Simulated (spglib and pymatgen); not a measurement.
```cif
data_Lu4O26Te10
_chemical_formula_sum 'Lu4 Te10 O26'
_space_group_name_H-M_alt 'P-1'
_space_group_IT_number 2
_space_group_name_Hall '-P 1'
_cell_length_a 6.80944
_cell_length_b 8.61137
_cell_length_c 10.49145
_cell_angle_alpha 88.087
_cell_angle_beta 86.580
_cell_angle_gamma 74.521
loop_
_space_group_symop_operation_xyz
  'x, y, z'
  '-x, -y, -z'
loop_
_atom_site_label
_atom_site_type_symbol
_atom_site_symmetry_multiplicity
_atom_site_Wyckoff_symbol
_atom_site_fract_x
_atom_site_fract_y
_atom_site_fract_z
_atom_site_occupancy
Lu1 Lu 2 i 0.00260 0.74380 0.24090 1
Lu2 Lu 2 i 0.55050 0.53100 0.18120 1
Te1 Te 2 i 0.12900 0.35280 0.10280 1
Te2 Te 2 i 0.55790 0.09650 0.69960 1
Te3 Te 2 i 0.70870 0.12210 0.02690 1
Te4 Te 2 i 0.27080 0.39760 0.48370 1
Te5 Te 2 i 0.84190 0.19730 0.36050 1
O1 O 2 i 0.46990 0.67070 0.00180 1
O2 O 2 i 0.32110 0.22860 0.77840 1
O3 O 2 i 0.06720 0.01490 0.69560 1
O4 O 2 i 0.33590 0.51210 0.61760 1
O5 O 2 i 0.23010 0.50410 0.18380 1
O6 O 2 i 0.03910 0.35260 0.56680 1
O7 O 2 i 0.05680 0.82130 0.04100 1
O8 O 2 i 0.66130 0.26660 0.22900 1
O9 O 2 i 0.06330 0.26960 0.27750 1
O10 O 2 i 0.86770 0.50390 0.09730 1
O11 O 2 i 0.34860 0.98260 0.12180 1
O12 O 2 i 0.31590 0.73630 0.28790 1
O13 O 2 i 0.45730 0.19360 0.52050 1
```

Q: List the strongest reflections for Cu Kα radiation (λ = 1.54184 Å).

A: Simulated powder pattern, Cu Kα, λ = 1.54184 Å (kinematic, ideal powder, no thermal factors, no anomalous dispersion; the 30 strongest lines at most, above 1 %, up to 2θ = 90°):

```
2θ (°)   d (Å)  I/Imax (%)                hkl
------  ------  ----------  -----------------
8.44    10.471        10.0              (001)
10.66    8.298          22              (010)
16.93    5.236         8.9              (002)
27.28    3.269          90              (122)
27.91    3.197          89           (0 -1 3)
28.33    3.151         100     (2 1 -1)+(103)
28.35    3.148          81           (1 -2 0)
31.44    2.846          59              (202)
32.66    2.742          45           (-1 1 3)
33.11    2.706          43           (1 3 -1)
44.99    2.015          22              (115)
45.88    1.978          24              (331)
46.72    1.944          19           (1 -3 3)
46.81    1.941          20              (042)
46.92    1.936          23           (-3 1 1)
47.57    1.911          20           (2 2 -4)
52.85    1.732          14              (324)
53.59    1.710          14           (2 -1 5)
54.32    1.689          15              (411)
54.48    1.684        10.0        (035)+(420)
54.70    1.678          13           (3 -2 2)
55.17    1.665          12  (-1 0 6)+(3 1 -4)
55.31    1.661         8.7              (251)
55.93    1.644         8.6           (-2 3 3)
56.24    1.636          12           (3 4 -2)
56.25    1.635          12           (-3 0 4)
56.29    1.634          17     (244)+(0 -5 1)
56.37    1.632          10           (1 4 -4)
57.68    1.598         9.2           (0 -2 6)
58.60    1.575          12           (4 2 -2)
```

Structure: Materials Project mp-557829, relaxed with DFT. Worked out with spglib and pymatgen to 0.01 Å.
